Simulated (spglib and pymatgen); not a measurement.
Space group C2/m (No. 12); a = 10.178 Å, b = 5.912 Å, c = 6.006 Å, α = 90.00°, β = 125.12°, γ = 90.00°

```tsv
atom	site	symmetry	x	y	z
Y	2a	2/m	0.0000	0.0000	0.0000
Sb	2d	2/m	0.0000	0.5000	0.5000
Pb	4i	m	0.2460	0.0000	0.7272
O	8j	1	0.0463	0.2597	0.3149
O	4i	m	0.2661	0.0000	0.1911
```

Problem. Generate every atomic position in the conventional cell.

Solution. 20 atoms, in fractional coordinates:

```json
[
 {"atom": "Y", "x": "0.0000", "y": "0.0000", "z": "0.0000"},
 {"atom": "Y", "x": "0.5000", "y": "0.5000", "z": "0.0000"},
 {"atom": "Sb", "x": "0.0000", "y": "0.5000", "z": "0.5000"},
 {"atom": "Sb", "x": "0.5000", "y": "0.0000", "z": "0.5000"},
 {"atom": "Pb", "x": "0.2460", "y": "0.0000", "z": "0.7272"},
 {"atom": "Pb", "x": "0.2540", "y": "0.5000", "z": "0.2728"},
 {"atom": "Pb", "x": "0.7460", "y": "0.5000", "z": "0.7272"},
 {"atom": "Pb", "x": "0.7540", "y": "0.0000", "z": "0.2728"},
 {"atom": "O", "x": "0.0463", "y": "0.2597", "z": "0.3149"},
 {"atom": "O", "x": "0.0463", "y": "0.7403", "z": "0.3149"},
 {"atom": "O", "x": "0.4537", "y": "0.2403", "z": "0.6851"},
 {"atom": "O", "x": "0.4537", "y": "0.7597", "z": "0.6851"},
 {"atom": "O", "x": "0.5463", "y": "0.2403", "z": "0.3149"},
 {"atom": "O", "x": "0.5463", "y": "0.7597", "z": "0.3149"},
 {"atom": "O", "x": "0.9537", "y": "0.2597", "z": "0.6851"},
 {"atom": "O", "x": "0.9537", "y": "0.7403", "z": "0.6851"},
 {"atom": "O", "x": "0.2339", "y": "0.5000", "z": "0.8089"},
 {"atom": "O", "x": "0.2661", "y": "0.0000", "z": "0.1911"},
 {"atom": "O", "x": "0.7339", "y": "0.0000", "z": "0.8089"},
 {"atom": "O", "x": "0.7661", "y": "0.5000", "z": "0.1911"}
]
```

Coordinates from mp-1078392 of the Materials Project (computed, not measured). By spglib and pymatgen, symprec 0.01 Å.
